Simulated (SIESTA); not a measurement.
Worked example: self-consistent single point of ZnO (P6_3mc, 4 atoms in the cell) in SIESTA.

Method: SIESTA with GGA PBEsol, numerical atomic orbitals DZP, PseudoDojo PBEsol standard norm-conserving potentials (rewritten from UPF to PSML).

```yaml
crystal:
  lattice:
    - [3.23735, 0.00000, 0.00000]
    - [-1.61868, 2.80363, 0.00000]
    - [0.00000, 0.00000, 5.22206]
  atoms:
    - { symbol: Zn, position: [0.66667, 0.33333, 0.50059] }
    - { symbol: Zn, position: [0.33333, 0.66667, 0.00059] }
    - { symbol: O, position: [0.66667, 0.33333, 0.87972] }
    - { symbol: O, position: [0.33333, 0.66667, 0.37972] }
```

Reference input (self-consistent single point, DFT, GGA PBE, numerical atomic orbitals DZP, PseudoDojo PBE standard norm-conserving potentials (rewritten from UPF to PSML)): XC.functional = GGA; XC.authors = PBE; potentials = PseudoDojo PBE standard; PAO.BasisSize = DZP; PAO.EnergyShift = 0.01 Ry; MeshCutoff = 300 Ry; kgrid.MonkhorstPack = 8 8 5; OccupationFunction = FD; ElectronicTemperature = 20 meV; MaxSCFIterations = 150; SCF.Mixer.Method = Pulay; SCF.Mixer.Weight = 0.25. This run's input differs from it in these lines:

```diff
@@ -1,2 +1,2 @@
-# files in the folder: Zn.psml O.psml (PseudoDojo PBE standard)
+# files in the folder: Zn.psml O.psml (PseudoDojo PBEsol standard)
 SystemName  ZnO
@@ -25,3 +25,3 @@
 XC.functional                GGA
-XC.authors                   PBE
+XC.authors                   PBEsol
 PAO.BasisSize                DZP
```

The program printed (abridged):

```
        iscf     Eharris(eV)        E_KS(eV)     FreeEng(eV)     dDmax    Ef(eV) dHmax(eV)
   scf:    1   -12184.757597   -12233.508920   -12233.513340  0.970477  0.120531 27.604318
   scf:    2   -12278.914391   -12262.948624   -12262.948624  0.527196 -2.210304  6.520417
   scf:    3   -12264.381622   -12263.821045   -12263.821045  0.143274 -2.449327  2.255147
   scf:    4   -12263.625055   -12263.812987   -12263.812987  0.153586 -2.718403  2.223602
   scf:    5   -12263.968021   -12263.916085   -12263.916085  0.079173 -2.598936  0.082803
   scf:    6   -12263.916331   -12263.916258   -12263.916258  0.010932 -2.810495  0.099268
   scf:    7   -12263.916328   -12263.916407   -12263.916407  0.005616 -2.643367  0.051064
   scf:    8   -12263.916489   -12263.916464   -12263.916464  0.002095 -2.630794  0.005451
   scf:    9   -12263.916465   -12263.916465   -12263.916465  0.000185 -2.631975  0.000592
   scf:   10   -12263.916465   -12263.916465   -12263.916465  0.000020 -2.632046  0.000158
SCF Convergence by DM+H criterion
max |DM_out - DM_in|         :     0.0000195021
max |H_out - H_in|      (eV) :     0.0001582351
SCF cycle converged after 10 iterations

Using DM_out to compute the final energy and forces

siesta: E_KS(eV) =           -12263.9165

siesta: E_KS - E_eggbox =    -12263.9165

siesta: Atomic forces (eV/Ang):
     1   -0.000975    0.000564    0.046667
     2    0.000975   -0.000564    0.046667
     3   -0.000868    0.000502   -0.044985
     4    0.000868   -0.000502   -0.044985
   Tot   -0.000000    0.000000    0.003363
   Max    0.046667
   Res    0.026469    sqrt( Sum f_i^2 / 3N )
   Max    0.046667    constrained

Stress tensor Voigt[x,y,z,yz,xz,xy] (kbar):       72.38       73.31       76.99       -0.00        0.00        0.81
(Free)E + p*V (eV/cell)   -12266.1123
   [... lines left out ...]
siesta: FreeEng =    -12263.916465
   [... lines left out ...]
siesta:     0.045173    0.000505    0.000000
siesta:     0.000505    0.045757   -0.000000
siesta:     0.000000   -0.000000    0.048056

siesta: Cell volume =         47.397097 Ang**3

siesta: Pressure (static):
siesta:                Solid            Molecule  Units
siesta:          -0.00050458         -0.00049038  Ry/Bohr**3
siesta:          -0.04632878         -0.04502465  eV/Ang**3
siesta:         -74.22689252        -72.13744106  kBar
```

The run converged in 10 iterations. Against the reference run the pressure goes from -0.94 to -7.42 GPa, the largest force stays at 0.047 eV/Å and the gap on the mesh goes from 1.129 to 1.011 eV.

The starting cell comes from a database of computed structures (which also holds hypothetical and non-ambient phases and stackings), without a prior relaxation at this level. Values carry the incompleteness of an atom-centred basis. With a pressure of about -7 GPa the cell is away from its equilibrium volume at this level.
